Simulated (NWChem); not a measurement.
Species: CH5FO2Si; SMILES O[Si@@H](CO)F

```xyz
10

O     -0.0067    -2.1778     0.0148
C     -0.8490    -1.0659    -0.2135
Si     0.0008     0.4984     0.3641
O     -0.7585     1.8054    -0.2967
F      1.5180     0.3639    -0.2290
H      0.8346    -2.0000    -0.4216
H     -1.1543    -0.9638    -1.2756
H     -1.7810    -1.2331     0.3511
H      0.1614     0.6338     1.8365
H     -0.5175     2.6844     0.0089
```
Atoms are numbered in this order, from 1.

All runs: NWChem. Medium grid unless said otherwise, to which SCAN and Minnesota functionals are sensitive. Coordinates come from a PBE0/def2-SVP optimisation. Total energies of different functionals are on different scales.

```csv
level,energy (Ha),highest occupied level (eV),orbital gap (eV),dipole (D)
PBE/def2-TZVP,-580.6845,-6.13,5.58,1.82
B3LYP/def2-TZVP,-581.1703,[?],[?],1.97
TPSSh/def2-TZVP,-581.1553,-6.85,6.88,1.93
PBE0/def2-TZVP,-580.7181,-7.70,8.05,1.94
r2SCAN/def2-TZVP,-580.9814,-6.44,6.45,1.90
PW6B95/def2-TZVP,-581.7225,-7.85,8.14,1.97
```

Problem. What belongs in the gaps?

Solution. 
- B3LYP/def2-TZVP, highest occupied level (eV): -7.47
- B3LYP/def2-TZVP, orbital gap (eV): 7.48
